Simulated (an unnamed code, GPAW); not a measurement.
# STM contrast on 1T-IrSeTe under 2H-NbSTe, AA'

Aim: Tersoff-Hamann images of 1T-IrSeTe under 2H-NbSTe, AA' at several biases.

Method: unnamed-code plane waves; layer without images along its normal, relaxation of atoms and in-plane cell, with D3(BJ) dispersion; PAW set soft_1, in the first sound run; inputs show where later runs differ, in GPAW 26.7.0 and the unnamed code.

## 1. The starting structure

The cell holds 6 atoms: 2 Te, 1 Ir, 1 Se, 1 Nb and 1 S. Its edges and angles: a = 3.653 Å, b = 3.653 Å, c = 27.532 Å, α = 90.0°, β = 90.0°, γ = 120.0°. Regions: layer 1: 1T-IrSeTe, 3 atoms (1 Te, 1 Ir and 1 Se); layer 2: 2H-NbSTe, 3 atoms (1 Te, 1 Nb and 1 S). Vacuum lies along c.

## 2. Relaxing the atoms

The atoms are relaxed first, since the surface dipole, and with it the work function, follows the positions of the outer layers.

input.yaml

```yaml
crystal:
  lattice:
    - [3.6528695, 0.0, 0.0]
    - [-1.82643475, 3.1634777837, 0.0]
    - [0.0, 0.0, 27.5318232803]
  atoms:
    - { symbol: Te, position: [0.6666666667, 0.3333333333, 0.3268944417] }
    - { symbol: Ir, position: [0.0, 0.0, 0.3854206914] }
    - { symbol: Se, position: [0.3333333333, 0.6666666667, 0.4323298496] }
    - { symbol: Te, position: [0.0, 0.0, 0.5485589844] }
    - { symbol: Nb, position: [0.3333333333, 0.6666666667, 0.6203086352] }
    - { symbol: S, position: [0.0, 0.0, 0.6731055583] }
  periodic: [true, true, false]
kpoints:
  mp_grid: { grid: [9, 9, 1] }
hamiltonian:
  xc: pbe
  dispersion: d3bj
  pseudopotentials: { kind: paw, paw: { folder: soft_1 } }
scf:
  occupations: { method: fermi_dirac, width: 0.05 }
relax:
  f_tol: 0.01
  max_steps: 90
  cell: {}
```

Started as:

```sh
$ dft run input.yaml --threads 4 --pin off --max-ram 8192MiB --backend cpu --events-out ev --progress --plain --runs-dir out
```

Numbers of over 12 decimals in the logs are rounded to 6 here.

Output:

```text
Warning: crystal.periodic: the lattice vector that does not repeat stood 0.000° off the slab's normal, 27.532 Å along it as the deck builds it. The run solves the slab on a vector along the normal, 42.864 Å long, with every atom where it was (on the deck's vector they left 18.00 Å outside them, and the widest stretch free of ions among them is 3.20 Å). A fractional position that the run reports is one of the run's ce [...]
crystal.periodic: the lattice vector that does not repeat stood 0.000° off the slab's normal, 27.532 Å along it as the deck builds it. The run solves the slab on a vector along the normal, 42.864 Å long, with every atom where it was (on the deck's vector they left 18.00 Å outside them, and the widest stretch free of ions among them is 3.20 Å). A fractional position that the run reports is one of the run's cell, which [...]
Engine: dft, x86_64-unknown-linux-gnu
Pseudopotentials: kind: paw
Pseudopotential: Te, paw, valence charge 16, recommended cutoff 420 eV (normal), soft_1/Te.paw
Pseudopotential: Ir, paw, valence charge 17, recommended cutoff 420 eV (normal), soft_1/Ir.paw
Pseudopotential: Se, paw, valence charge 16, recommended cutoff 420 eV (normal), soft_1/Se.paw
Pseudopotential: Nb, paw, valence charge 13, recommended cutoff 420 eV (normal), soft_1/Nb.paw
Pseudopotential: S, paw, valence charge 6, recommended cutoff 420 eV (normal), soft_1/S.paw
Functional definition: PBE
  parameter kappa = 0.804
  parameter beta = 0.066725
  exchange = pbe_x(kappa = kappa, mu = beta*pi^2/3)
  correlation = pbe_c(beta = beta)
Crystal: 6 atoms, lattice volume = 495.323 Å³
Basis set: ecut = 420 eV, 9539 PW (Γ), exchange–correlation on 50×50×576 points (8 copies of the dense FFT grid, shifted against one another)
Bands: 51, of which v1, the nominal top of the filled ones, is band 42 counted from 1 (41 counted from 0)
Symmetry: 6 space group operations
Space group: P3m1 (ITA 156), of the structure as read, at distance tolerance 7.9e-5 Å
k-points: 12 of 81 (time reversal used)
Non-local potential: Te, projectors of the file, l = 0: 2, l = 1: 2, l = 2: 2, l = 3: 1
Non-local potential: Ir, projectors of the file, l = 0: 3, l = 1: 2, l = 2: 2, l = 3: 1
Non-local potential: Se, projectors of the file, l = 0: 2, l = 1: 2, l = 2: 3, l = 3: 1
Non-local potential: Nb, projectors of the file, l = 0: 3, l = 1: 2, l = 2: 2, l = 3: 1
Non-local potential: S, projectors of the file, l = 0: 2, l = 1: 2, l = 2: 1
PAW form: soft (Blöchl's): semilocal exchange-correlation on the pseudo side does not see the compensation charge
PAW one-centre angular grid: Te, 590 points (default); XC on 64 Gauss nodes
PAW one-centre angular grid: Ir, 590 points (default); XC on 64 Gauss nodes
PAW one-centre angular grid: Se, 590 points (default); XC on 64 Gauss nodes
PAW one-centre angular grid: Nb, 590 points (default); XC on 64 Gauss nodes
PAW one-centre angular grid: S, 110 points (default); XC on 64 Gauss nodes
Initial density: superposition of atomic densities (neutral atoms: chi_scale 0, normalization atom)
Initial wavefunctions: pseudopotential atomic-orbital guess
Functional: x = pbe(κ = 0.804, μ = 0.219515), c = pbe(β = 0.066725)
SCF iter   1: F=—  HF=-36827.572748 eV  |F-HF|=—  |Δ(HF+E_count)|=         —  Δρ=3.64e-2  dr2=2.99e1  ethr=3.10e-3  ⟨swp⟩=14.7  Hψ=3802  notcnv=0  defer=9
preconditioner: auto → LDOS  [metal: Δε(μ)=0.094 eV  Ē_g=8.248 eV  σ=0.050 eV  W_gap=0.38  n_scr=56 (ndim 8)  ℏωp=10.3 eV  f_vac=0.690  D(μ)=3.86/eV (n_scr^D=16)  β→1.0]
SCF iter   2: F=—  HF=-36825.931926 eV  |F-HF|=—  |Δ(HF+E_count)|=    1.64e0  Δρ=2.55e-2  dr2=2.27e1  ethr=3.10e-3  ⟨swp⟩=4.9  Hψ=1661  notcnv=0  defer=20
SCF iter   3: F=—  HF=-36825.256006 eV  |F-HF|=—  |Δ(HF+E_count)|=   6.76e-1  Δρ=8.30e-3  dr2=3.11e0  ethr=3.10e-3  ⟨swp⟩=4.3  Hψ=1345  notcnv=0  defer=20
SCF iter   4: F=—  HF=-36825.222334 eV  |F-HF|=—  |Δ(HF+E_count)|=   3.37e-2  Δρ=3.08e-3  dr2=9.08e-2  ethr=3.10e-3  ⟨swp⟩=2.3  Hψ=707  notcnv=0  defer=18
SCF iter   5: F=—  HF=-36825.211378 eV  |F-HF|=—  |Δ(HF+E_count)|=   1.10e-2  Δρ=9.40e-4  dr2=1.54e-2  ethr=1.08e-4  ⟨swp⟩=3.5  Hψ=1184  notcnv=0  defer=19
SCF iter   6: F=—  HF=-36825.212139 eV  |F-HF|=—  |Δ(HF+E_count)|=   7.61e-4  Δρ=6.05e-4  dr2=1.13e-2  ethr=1.83e-5  ⟨swp⟩=2.9  Hψ=1261  notcnv=0  defer=19
SCF iter   7: F=—  HF=-36825.211680 eV  |F-HF|=—  |Δ(HF+E_count)|=   4.59e-4  Δρ=3.38e-4  dr2=5.02e-3  ethr=1.35e-5  ⟨swp⟩=1.9  Hψ=744  notcnv=0  defer=19
SCF iter   8: F=—  HF=-36825.211517 eV  |F-HF|=—  |Δ(HF+E_count)|=   1.64e-4  Δρ=1.45e-4  dr2=8.73e-4  ethr=5.97e-6  ⟨swp⟩=2.0  Hψ=827  notcnv=0  defer=19
SCF iter   9: F=—  HF=-36825.211481 eV  |F-HF|=—  |Δ(HF+E_count)|=   3.58e-5  Δρ=1.90e-5  dr2=2.42e-5  ethr=1.04e-6  ⟨swp⟩=2.0  Hψ=823  notcnv=0  defer=19
SCF iter  10: F=—  HF=-36825.211633 eV  |F-HF|=—  |Δ(HF+E_count)|=   1.52e-4  Δρ=7.32e-6  dr2=5.04e-7  ethr=2.88e-8  ⟨swp⟩=3.2  Hψ=1021  notcnv=0  defer=19
SCF iter  11: F=-36825.211633 eV  HF=-36825.211633 eV  |F-HF|=5.53e-8  |Δ(HF+E_count)|=   5.07e-9  Δρ=2.81e-6  dr2=7.97e-8  ethr=1.19e-10  ⟨swp⟩=8.6  Hψ=3176  notcnv=0
SCF 1 converged in 11 iterations: F = -36825.211633 eV  dr2 = 7.97e-8
  greatest PAW one-centre occupation: 1.000 electrons in one spin orbital (limit 2), on the Ir atom at site 1 (counted from 0), in its partial waves of l = 0
relax step   1: F+E_penalty+E_count = -36825.21163313 eV  Δ(F+E_penalty+E_count) = +0.000e0 eV  max|allowed force component| = 1.198e0 eV/Å  Δτ_max = 0.0000 Å  P = -4.407 N/m  Ω = 495.323 Å³  fix = [c, alpha, beta]  reactions: c +0.000 N/m  (11 SCF iters, dr2 threshold 1.00e-7 eV, accepted)
Crystal: 6 atoms, lattice volume = 481.797 Å³
Basis set: ecut = 420 eV, 9287 PW (Γ), exchange–correlation on 50×50×576 points (8 copies of the dense FFT grid, shifted against one another)
Initial density: handed on by an earlier stage of this run
Initial wavefunctions: those handed on with the density
SCF iter   1: F=—  HF=-36825.405758 eV  |F-HF|=—  |Δ(HF+E_count)|=         —  Δρ=8.22e-3  dr2=3.68e0  ethr=3.10e-3  ⟨swp⟩=10.2  Hψ=2818  notcnv=0  defer=7
preconditioner: auto → LDOS  [insulator: Δε(μ)=0.171 eV  Ē_g=7.814 eV  σ=0.050 eV  W_gap=0.50  n_scr=56 (ndim 8)  ℏωp=10.4 eV  f_vac=0.697  D(μ)=4.54/eV (n_scr^D=16)  ε∞_Penn≈2.8  β→1.0]
SCF iter   2: F=—  HF=-36825.335022 eV  |F-HF|=—  |Δ(HF+E_count)|=   7.07e-2  Δρ=2.29e-3  dr2=7.75e-2  ethr=3.10e-3  ⟨swp⟩=2.8  Hψ=899  notcnv=0  defer=16
SCF iter   3: F=—  HF=-36825.318539 eV  |F-HF|=—  |Δ(HF+E_count)|=   1.65e-2  Δρ=1.32e-3  dr2=6.23e-2  ethr=9.22e-5  ⟨swp⟩=4.2  Hψ=1369  notcnv=0  defer=16
[...]
SCF iter   5: F=—  HF=-36825.392940 eV  |F-HF|=—  |Δ(HF+E_count)|=   4.37e-4  Δρ=1.80e-4  dr2=5.12e-4  ethr=3.34e-6  ⟨swp⟩=2.4  Hψ=933  notcnv=0  defer=2
SCF iter   6: F=—  HF=-36825.393123 eV  |F-HF|=—  |Δ(HF+E_count)|=   1.83e-4  Δρ=5.70e-5  dr2=5.81e-5  ethr=6.10e-7  ⟨swp⟩=3.0  Hψ=1186  notcnv=0  defer=2
SCF iter   7: F=—  HF=-36825.393120 eV  |F-HF|=—  |Δ(HF+E_count)|=   3.03e-6  Δρ=1.77e-5  dr2=6.93e-6  ethr=6.91e-8  ⟨swp⟩=3.3  Hψ=1170  notcnv=0  defer=2
SCF iter   8: F=—  HF=-36825.393120 eV  |F-HF|=—  |Δ(HF+E_count)|=   1.28e-7  Δρ=7.90e-6  dr2=1.21e-6  ethr=8.25e-9  ⟨swp⟩=3.2  Hψ=1207  notcnv=0  defer=2
SCF iter   9: F=-36825.393120 eV  HF=-36825.393120 eV  |F-HF|=2.38e-8  |Δ(HF+E_count)|=   1.56e-7  Δρ=2.16e-6  dr2=8.31e-8  ethr=7.14e-10  ⟨swp⟩=7.0  Hψ=2621  notcnv=0
SCF 3 converged in 9 iterations: F = -36825.393120 eV  dr2 = 8.31e-8
relax step   3: F+E_penalty+E_count = -36825.39311986 eV  Δ(F+E_penalty+E_count) = -7.759e-2 eV  max|allowed force component| = 2.028e-1 eV/Å  Δτ_max = 0.1908 Å  P = -0.107 N/m  Ω = 473.845 Å³  energy of the carried Pulay correction = +1.195e-3 eV  fix = [c, alpha, beta]  reactions: c -0.000 N/m  (9 SCF iters, dr2 threshold 6.00e-7 eV, accepted)
[...]
relax step   4: F+E_penalty+E_count = -36825.39969915 eV  Δ(F+E_penalty+E_count) = -6.579e-3 eV  max|allowed force component| = 1.152e-1 eV/Å  Δτ_max = 0.0653 Å  P = -0.074 N/m  Ω = 474.195 Å³  energy of the carried Pulay correction = +1.175e-3 eV  fix = [c, alpha, beta]  reactions: c -0.000 N/m  (8 SCF iters, dr2 threshold 6.00e-7 eV, accepted)
[...]
relax step   5: F+E_penalty+E_count = -36825.40069540 eV  Δ(F+E_penalty+E_count) = -9.962e-4 eV  max|allowed force component| = 3.750e-2 eV/Å  Δτ_max = 0.0101 Å  P = -0.248 N/m  Ω = 473.666 Å³  energy of the carried Pulay correction = +1.205e-3 eV  fix = [c, alpha, beta]  reactions: c -0.000 N/m  (5 SCF iters, dr2 threshold 6.00e-7 eV, accepted)
[...]
relax step   6: F+E_penalty+E_count = -36825.40079198 eV  Δ(F+E_penalty+E_count) = -9.657e-5 eV  max|allowed force component| = 6.205e-2 eV/Å  Δτ_max = 0.0071 Å  P = +0.204 N/m  Ω = 472.243 Å³  energy of the carried Pulay correction = +1.286e-3 eV  fix = [c, alpha, beta]  reactions: c +0.000 N/m  (6 SCF iters, dr2 threshold 8.79e-8 eV, accepted)
[...]
relax step   7: F+E_penalty+E_count = -36825.40101957 eV  Δ(F+E_penalty+E_count) = -2.276e-4 eV  max|allowed force component| = 5.279e-3 eV/Å  Δτ_max = 0.0060 Å  P = +0.022 N/m  Ω = 472.297 Å³  energy of the carried Pulay correction = +1.283e-3 eV  fix = [c, alpha, beta]  reactions: c +0.000 N/m  (6 SCF iters, dr2 threshold 2.41e-7 eV, accepted)
Basis set: ecut = 420 eV, 9113 PW (Γ), exchange–correlation on 48×48×576 points (8 copies of the dense FFT grid, shifted against one another)
Initial wavefunctions: pseudopotential atomic-orbital guess (no wavefunctions were taken with the density)
iter 1 solved again at ethr=4.81e-7 eV; its pass at ethr=3.10e-3 eV (dr2=4.04e-4 eV) is discarded
SCF iter   1: F=—  HF=-36825.399607 eV  |F-HF|=—  |Δ(HF+E_count)|=         —  Δρ=3.64e-5  dr2=1.34e-6  ethr=4.81e-7  ⟨swp⟩=6.2  Hψ=6489  notcnv=0
preconditioner: auto → LDOS  [metal: Δε(μ)=0.043 eV  Ē_g=7.863 eV  σ=0.050 eV  W_gap=0.21  n_scr=44 (ndim 8)  ℏωp=10.5 eV  f_vac=0.697  D(μ)=6.00/eV (n_scr^D=20)  β→1.0]
SCF iter   2: F=—  HF=-36825.399749 eV  |F-HF|=—  |Δ(HF+E_count)|=   1.42e-4  Δρ=1.05e-5  dr2=6.29e-7  ethr=1.59e-9  ⟨swp⟩=4.2  Hψ=1715  notcnv=0
SCF iter   3: F=—  HF=-36825.399748 eV  |F-HF|=—  |Δ(HF+E_count)|=   1.73e-7  Δρ=3.36e-6  dr2=1.16e-7  ethr=7.49e-10  ⟨swp⟩=3.0  Hψ=1324  notcnv=0
SCF iter   4: F=—  HF=-36825.399748 eV  |F-HF|=—  |Δ(HF+E_count)|=   1.05e-8  Δρ=9.67e-7  dr2=1.66e-8  ethr=1.38e-10  ⟨swp⟩=3.0  Hψ=1240  notcnv=0
SCF iter   5: F=—  HF=-36825.399748 eV  |F-HF|=—  |Δ(HF+E_count)|=   7.28e-9  Δρ=4.06e-7  dr2=3.01e-9  ethr=1.98e-11  ⟨swp⟩=2.0  Hψ=1039  notcnv=0
SCF iter   6: F=—  HF=-36825.399748 eV  |F-HF|=—  |Δ(HF+E_count)|=   3.91e-9  Δρ=1.68e-7  dr2=6.49e-10  ethr=3.58e-12  ⟨swp⟩=2.8  Hψ=1229  notcnv=0
SCF iter   7: F=—  HF=-36825.399748 eV  |F-HF|=—  |Δ(HF+E_count)|=   1.30e-9  Δρ=7.38e-8  dr2=6.04e-11  ethr=1.00e-12  ⟨swp⟩=1.9  Hψ=867  notcnv=0
SCF iter   8: F=-36825.399748 eV  HF=-36825.399748 eV  |F-HF|=2.18e-11  |Δ(HF+E_count)|=  6.18e-10  Δρ=2.06e-8  dr2=7.33e-12  ethr=1.00e-12  ⟨swp⟩=10.2  Hψ=3763  notcnv=0
SCF 8 converged in 8 iterations: F = -36825.399748 eV  dr2 = 7.33e-12
relax step   8: F+E_penalty+E_count = -36825.39974850 eV  Δ(F+E_penalty+E_count) = +1.271e-3 eV  max|allowed force component| = 4.946e-3 eV/Å  Δτ_max = 0.0000 Å  P = +0.020 N/m  Ω = 472.297 Å³  fix = [c, alpha, beta]  reactions: c +0.000 N/m  stress off target by 2.04e-2 N/m on what of the cell is left free  SCF on the basis re-selected at this cell (its energy is not comparable with the rows above)  (8 SCF iters)
basis re-selected at this cell: Δ(F+E_penalty+E_count) = +1.271e-3 eV, ΔP = -0.002 N/m vs the last step (what re-selecting the basis moved, of the pressure what is left beyond the Pulay correction that the steps carried, after the strain that the cell walked since its last selection, with what the two solves' SCF thresholds leave and, on support functions, any second-order correction that the steps lacked; it is no measure of the basis error at this ecutwfc). The dense FFT grid was sized anew with the basis: this SCF ran on 24×24×288 points, the steps before it on 25×25×288, so part of this shift can come from that change (see relax.cell in the input reference). [rest of the remark cut]
SCF converged after 8 iterations
Free energy (F): -36825.399748 eV
Harris-Foulkes:  -36825.399748 eV  (|F-HF|=2.18e-11)
Internal energy: -36825.353620 eV  (E = F + TS)
E sigma→0 (E₀):  -36825.376684 eV
Entropy (-TS):   -0.046128 eV (-7.688 meV/atom)
Fermi energy:    -5.045525 eV
--- Per-component energies (eV) ---
  E_band       = -2605.891741
  E_kinetic    = 1476.814504
  E_local      = -421239.708547  (includes V_loc(G=0)·N_el)
  E_nonlocal   = 97.996644
  E_hartree    = 209641.762116
  E_xc         = -815.117864
  E_vxc        = -834.577555  (∫ρ·V_xc dr)
  E_paw        = -24429.750920  (= ΣΔE_a)
  E_vpaw       = -1389.941682  (= ΣTr[D̂ρ^β])
  E_aug_tail   = 0.000192  (compensation charges beyond the density's cutoff)
  E_ewald      = 198445.118869
  E_disp       = -2.468613  (pairwise vdW)
  E_smearing   = -0.046128  (= −TS)
  E_closure    = -0.000000  (closes the sum)
  Σ components = -36825.399748   (vs F -36825.399748, Δ=0.00e0)
--- Forces (eV/Å), atoms counted from 1 ---
  atom   1  Te     0.00000000     0.00000000    -0.00048252
  atom   2  Ir    -0.00000000    -0.00000000     0.00408980
  atom   3  Se     0.00000000     0.00000000    -0.00494569
  atom   4  Te     0.00000000    -0.00000000    -0.00241473
  atom   5  Nb     0.00000000    -0.00000000     0.00252873
  atom   6  S      0.00000000    -0.00000000     0.00122539
  max |Σ_I F_I| component: 9.78e-7 eV/Å
--- 2D stress c σ (N/m, compression-positive) ---
        0.020352      -0.000000       0.000000
       -0.000000       0.020352       0.000000
        0.000000       0.000000       0.000000
  P = ½ c Tr σ = 0.0204 N/m
--- Relaxed structure (7 steps of the walk, 7 accepted, 1 SCFs on fresh bases) ---
  F+E_penalty+E_count = -36825.39974850 eV   max|allowed force component| = 4.946e-3 eV/Å   (the final SCF, on the basis selected at the relaxed cell)
  cell:  # Å, volume = 472.2967 Å³
    - [3.566955, 0.0, 0]
    - [-1.783477, 3.089073, 0]
    - [0, 0, 42.863647]
  atoms:
    - { symbol: Te, position: [0.666667, 0.333333, 0.209853] }
    - { symbol: Ir, position: [-1.2335811384544458e-17, -1.8503717079240068e-17, 0.250939] }
    - { symbol: Se, position: [0.333333, 0.666667, 0.281403] }
    - { symbol: Te, position: [-1.2335811384544455e-17, -1.8503717079240062e-17, 0.351319] }
    - { symbol: Nb, position: [0.333333, 0.666667, 0.396449] }
    - { symbol: S, position: [-1.2335811384544455e-17, -1.8503717079240062e-17, 0.428376] }
```

Run time: 71 s. Hardware: 4 threads of AMD EPYC 7R43, shared host; peak memory 1.2 GiB; 4 min of CPU time.

Relaxation path:

| step | energy less that of the first step (eV) | largest force component (eV/Å) | volume (Å³) |
| --- | --- | --- | --- |
| 1 | 0.0000 | 1.1979 | 495.32 |
| 2 | -0.1039 | 1.2165 | 481.80 |
| 3 | -0.1815 | 0.2028 | 473.84 |
| 4 | -0.1881 | 0.1152 | 474.20 |
| 5 | -0.1891 | 0.0375 | 473.67 |
| 6 | -0.1892 | 0.0620 | 472.24 |
| 7 | -0.1894 | 0.0053 | 472.30 |
| 8* | -0.1881 | 0.0049 | 472.30 |

Relaxation steps marked * repeat the geometry before them on a plane-wave basis chosen anew for their cell, so energy and pressure can jump there.

The run keeps the 6 symmetry operations that it works with, so distortions that break them were not tested.

| cell as run | before | after | change |
| --- | --- | --- | --- |
| a (Å) | 3.653 | 3.567 | -2.4 % |
| b (Å) | 3.653 | 3.567 | -2.4 % |

The atoms that moved most (Å, along periodic axes as changes of fractional coordinates times the final cell, across vacuum about the mean position):

| atom | dx | dy | dz | length |
| --- | --- | --- | --- | --- |
| S6 | 0.000 | 0.000 | -0.170 | 0.170 |
| Se3 | 0.000 | 0.000 | 0.159 | 0.159 |
| Ir2 | 0.000 | 0.000 | 0.145 | 0.145 |
| Nb5 | 0.000 | 0.000 | -0.085 | 0.085 |
| Te4 | 0.000 | 0.000 | -0.044 | 0.044 |

Final coordinates:

```xyz
6
Lattice="3.5670 0.0000 0.0000 -1.7835 3.0891 0.0000 0.0000 0.0000 42.8636" Properties=species:S:1:pos:R:3
Te    1.7835    1.0297    8.9951
Ir    0.0000    0.0000   10.7562
Se    0.0000    2.0594   12.0620
Te    0.0000    0.0000   15.0588
Nb    0.0000    2.0594   16.9933
S     0.0000    0.0000   18.3618
```

This step gave:

* free energy: -36825.3997 eV
* smearing term TS: 0.04613 eV
* symmetry operations: 6

The relaxation lowered the energy of the cell by 0.188 eV.

[end of part 1 of 3]

[Logs are printed without paths, hosts, clocks, repeated set-up lines and the standing remarks that a program may print on its own settings, such as how far it seeks lower states.]

[Hosts, paths, dates, database ids (printed as entryN), source tags and the programs' standing remarks are cut or masked in the printed files.]
